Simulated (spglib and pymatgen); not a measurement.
Simulated powder pattern, Cu Kα, λ = 1.54184 Å (kinematic, ideal powder, no thermal factors, no anomalous dispersion; the 14 strongest lines at most, above 1 %, up to 2θ = 90°):

```
2θ (°)  I/Imax (%)
------  ----------
15.80           20
21.21           66
23.57           52
30.62           15
31.91           65
37.18          100
37.31           26
44.49           63
46.07           18
49.79           16
53.69           17
60.62           17
67.02           16
72.12           16
```

**Question.** To which candidate does the pattern belong?
A) SnP7Au3, P2₁/m (No. 11), a = 6.3260 Å, b = 11.0487 Å, c = 6.4442 Å, α = γ = 90.00°, β = 108.80°
B) Ho2SnAu2, P4₂/mnm (No. 136), a = b = 7.9231 Å, c = 7.4863 Å, α = β = γ = 90.00°
C) Na2Sn3Au, P6₃/mmc (No. 194), a = b = 9.6742 Å, c = 7.5496 Å, α = β = 90.00°, γ = 120.00°
D) Na2SnF6, P4₂/mnm (No. 136), a = b = 5.0226 Å, c = 10.0306 Å, α = β = γ = 90.00°

**Answer.** C, Na2Sn3Au, P6₃/mmc (No. 194), a = b = 9.6742 Å, c = 7.5496 Å, α = β = 90.00°, γ = 120.00°

Other candidates: Ho2SnAu2, DFT-relaxed, Materials Project mp-1188895; SnP7Au3, DFT-relaxed, Materials Project mp-3245; Na2SnF6, DFT-relaxed, Materials Project mp-8081.

Structure: Materials Project mp-570351, relaxed with DFT. By spglib and pymatgen, symprec 0.01 Å.
